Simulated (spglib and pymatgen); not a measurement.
Total pair distribution g(r) of the ideal crystal, all pairs weighted alike, broadened by a Gaussian of σ = 0.08 Å:

| r (Å) | g(r) |
|---|---|
| 1.2 | 0.00 |
| 1.3 | 0.06 |
| 1.4 | 0.85 |
| 1.5 | 2.57 |
| 1.6 | 1.64 |
| 1.7 | 0.22 |
| 1.8 | 0.01 |
| 1.9 | 0.16 |
| 2.0 | 0.98 |
| 2.1 | 1.32 |
| 2.2 | 0.40 |
| 2.3 | 0.22 |
| 2.4 | 1.41 |
| 2.5 | 2.41 |
| 2.6 | 1.24 |
| 2.7 | 0.63 |
| 2.8 | 0.86 |
| 2.9 | 1.41 |
| 3.0 | 1.36 |
| 3.1 | 1.03 |
| 3.2 | 0.49 |
| 3.3 | 0.27 |
| 3.4 | 0.63 |
| 3.5 | 0.77 |
| 3.6 | 0.59 |
| 3.7 | 0.89 |
| 3.8 | 1.13 |
| 3.9 | 1.16 |
| 4.0 | 1.12 |
| 4.1 | 1.23 |
| 4.2 | 1.14 |
| 4.3 | 1.29 |
| 4.4 | 1.12 |
| 4.5 | 1.11 |
| 4.6 | 1.26 |
| 4.7 | 1.18 |
| 4.8 | 1.04 |
| 4.9 | 1.00 |
| 5.0 | 0.81 |
| 5.1 | 0.76 |
| 5.2 | 1.03 |
| 5.3 | 1.03 |
| 5.4 | 0.86 |
| 5.5 | 1.21 |
| 5.6 | 0.99 |
| 5.7 | 0.57 |
| 5.8 | 0.84 |
| 5.9 | 1.06 |
| 6.0 | 1.17 |

Pick the candidate that matches the pair distribution.
(A) NaPH2O4, P-1 (No. 2), a = 6.2552 Å, b = 6.5860 Å, c = 9.3794 Å, α = 93.18°, β = 103.55°, γ = 107.68°
(B) Na2PHO4, P2₁/c (No. 14), a = 5.5068 Å, b = 6.9273 Å, c = 11.0807 Å, α = γ = 90.00°, β = 116.32°
(C) NaVPO5, P2₁/c (No. 14), a = 6.4973 Å, b = 8.4273 Å, c = 6.9857 Å, α = γ = 90.00°, β = 114.76°
(D) Na3Sc2(PO4)3, R-3c, hexagonal axes (No. 167), a = b = 9.0266 Å, c = 22.1087 Å, α = β = 90.00°, γ = 120.00°

D, Na3Sc2(PO4)3, R-3c, hexagonal axes (No. 167), a = b = 9.0266 Å, c = 22.1087 Å, α = β = 90.00°, γ = 120.00°

Other candidates: Na2PHO4, DFT-relaxed, Materials Project mp-703305; NaPH2O4, DFT-relaxed, Materials Project mp-697367; NaVPO5, DFT-relaxed, Materials Project mp-19291.

Structure: Materials Project mp-555608, relaxed with DFT. Analysis: spglib and pymatgen, 0.01 Å.
